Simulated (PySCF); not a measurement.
Gas-phase reaction: B + F₂ = BF₂

Energies from PySCF, thermal terms from the rigid-rotor harmonic-oscillator model, ideal gas at 1 bar. 'Table' is the NASA 1993 thermochemical table (part measured, part estimated). After a fit of one offset per element over all species, the range-separated, M06-2X, PBE0/def2-QZVP and CCSD(T)/def2-TZVPP enthalpies, where run, lie to one side of the table for BF₂ (+92 kJ/mol): a fault of the table's entry, another state or a shared error of the levels is possible; this was not checked at source. † marks an energy on the PBE0/def2-TZVP geometry and frequencies; other levels use their own. CCSD(T) freezes the core. Open shells (unrestricted): B (multiplicity 2, electronic degeneracy 6), BF₂ (multiplicity 2); the rest are closed-shell singlets. Spin-orbit splitting is ignored; it lowers the true energy and changes the entropy of B. For this reaction the table lies outside the span of B3LYP, CCSD(T), M06-2X, MP2, PBE0, r2SCAN, ωB97M-V, ωB97X-V in their largest bases here; which side is off was not settled. CCSD(T) isn't extrapolated to the basis-set limit; its ΔH°(298 K) is -1058.0 kJ in def2-SVP and -1052.1 kJ in def2-TZVPP. The harmonic model lacks anharmonicity and excited electronic states, which grow with temperature; levels with a mode under 35 cm⁻¹ are left out. The table's entry may be an old estimate for BF₂ (not checked at source).

```json
[
 {"level": "table", "ΔH°(298 K), kJ": "-1150.0", "minus table": "-", "ΔG°(1800 K), kJ": "-941.8"},
 {"level": "CCSD(T)/def2-TZVPP†", "ΔH°(298 K), kJ": "-1052.1", "minus table": "97.9", "ΔG°(1800 K), kJ": "-844.4"},
 {"level": "HF/def2-TZVP†", "ΔH°(298 K), kJ": "-1093.2", "minus table": "56.8", "ΔG°(1800 K), kJ": "-885.5"},
 {"level": "PBE/def2-SVP", "ΔH°(298 K), kJ": "-1088.6", "minus table": "61.4", "ΔG°(1800 K), kJ": "-880.3"},
 {"level": "PBE/def2-TZVP†", "ΔH°(298 K), kJ": "-1070.2", "minus table": "79.8", "ΔG°(1800 K), kJ": "-862.5"},
 {"level": "PBE0/def2-QZVP†", "ΔH°(298 K), kJ": "-1094.9", "minus table": "55.1", "ΔG°(1800 K), kJ": "-887.2"},
 {"level": "PBE0/def2-SVP†", "ΔH°(298 K), kJ": "-1109.2", "minus table": "40.8", "ΔG°(1800 K), kJ": "-901.5"},
 {"level": "r2SCAN/def2-TZVP†", "ΔH°(298 K), kJ": "-1101.9", "minus table": "48.1", "ΔG°(1800 K), kJ": "-894.3"},
 {"level": "LDA/def2-TZVP†", "ΔH°(298 K), kJ": "-1142.6", "minus table": "7.4", "ΔG°(1800 K), kJ": "-934.9"},
 {"level": "ωB97X-V/def2-TZVP†", "ΔH°(298 K), kJ": "-1067.2", "minus table": "82.8", "ΔG°(1800 K), kJ": "-859.6"}
]
```
